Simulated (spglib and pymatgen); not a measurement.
This cell was written in a non-standard basis with a shifted origin.

```xyz
12
Lattice="6.3601 -0.5214 -2.8691 12.3658 -3.7889 -1.3828 4.2482 -2.3089 -7.2258" Properties=species:S:1:pos:R:3 pbc="T T T"
Ni    13.5619    -4.2418    -5.9835
Ni    15.0749    -5.1301    -7.8808
Ni     8.3795    -1.5552    -3.1137
Ni     6.1647    -1.7536    -1.9587
Ni    11.5161    -3.1286    -6.9084
Ni     7.3710    -2.4089    -5.1944
Ni    16.1308    -4.2364    -5.7024
Ni     9.9479    -2.3420    -5.0110
Ni    12.3397    -3.7097    -2.5524
Ti    14.5666    -3.3861    -3.7646
Ti    17.6949    -5.0867    -7.6402
Zr     8.8920    -3.2357    -7.1894
```

Problem. Determine the space group and list the independent atoms.

Solution. Trigonal, point group -3m, Pearson symbol hR12; the primitive cell holds 12 atoms. Sites, in one of the equivalent choices of origin:

Space group R-3m, hexagonal axes (No. 166); a = b = 5.1610 Å, c = 18.9916 Å, α = β = 90.00°, γ = 120.00°

| atom | site | symmetry | x | y | z |
|---|---|---|---|---|---|
| Zr | 3a | -3m | 0.0000 | 0.0000 | 0.0000 |
| Ti | 6c | 3m | 0.0000 | 0.0000 | 0.2191 |
| Ni | 9e | .2/m | 0.0000 | 0.5000 | 0.0000 |
| Ni | 18h | .m | 0.1741 | 0.3483 | 0.1124 |

Coordinates from mp-1095547 of the Materials Project (computed, not measured). (spglib and pymatgen; tolerance 0.01 Å.)
